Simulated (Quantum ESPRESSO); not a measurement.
# How field gradients follow strain in Cs2LiYF6 (Fm-3m)

```
CELL_PARAMETERS angstrom
      0.00000     4.48083     4.48083
      4.48083     0.00000     4.48083
      4.48083     4.48083     0.00000
ATOMIC_POSITIONS crystal
  Cs 0.25000 0.25000 0.25000
  Cs 0.75000 0.75000 0.75000
  Li 0.50000 0.50000 0.50000
  Y  0.00000 0.00000 0.00000
  F  0.24553 0.24553 0.75447
  F  0.75447 0.75447 0.24553
  F  0.75447 0.24553 0.24553
  F  0.24553 0.75447 0.75447
  F  0.24553 0.75447 0.24553
  F  0.75447 0.24553 0.75447
```
The cell was made here from a computed Materials Project entry: atoms relaxed in the unchanged cell (PBE without dispersion, pw.x of a modified build of Quantum ESPRESSO, symmetry kept). The parent is Cs2LiYF6 in Fm-3m; whether this form has been observed was not checked. Stability against distortions was not tested. The run has no spin polarisation.

The last row's change in full: strained by +2 % along the cube axis and by -1 % across it, atoms relaxed (PBE, pw.x of Quantum ESPRESSO); the other rows go along the same path.

Method: field gradients by the PAW reconstruction of the field gradient on a scalar-relativistic PBE ground state (Quantum ESPRESSO, JTH datasets), 22.5 Ha, k-mesh 5×5×5 through Γ. Values are those of the named site's first atom. Cores are frozen. Against all-electron runs on small test molecules, this scheme's |Vzz| missed by +6 % on Li, −6 to +4 % (−29 % in KF) on F. Cs, Y had no test against all-electron runs. Spin–orbit coupling is left out, a limit on Cs.

Unchanged cell: Vzz Cs (a.u.) = 0.000, Vzz Li (a.u.) = 0.000, Vzz Y (a.u.) = 0.000, Vzz F1 (a.u.) = 0.247, Vzz F2 (a.u.) = 0.247.

### Question
How do these values move along the path (axial strain (%): -2, +2)?

### Answer
```csv
axial strain (%),Vzz Cs (a.u.),Vzz Li (a.u.),Vzz Y (a.u.),Vzz F1 (a.u.),Vzz F2 (a.u.)
-2,0.005,-0.008,0.068,0.269,0.232
0,0.000,0.000,0.000,0.247,0.247
+2,0.008,0.007,-0.052,0.222,0.255
```

As single numbers, gradients under 0.02 a.u. lie near what cutoff and mesh leave (some 0.003 a.u. in our sweeps); these rows share cutoff and mesh counts, so their differences are steadier.
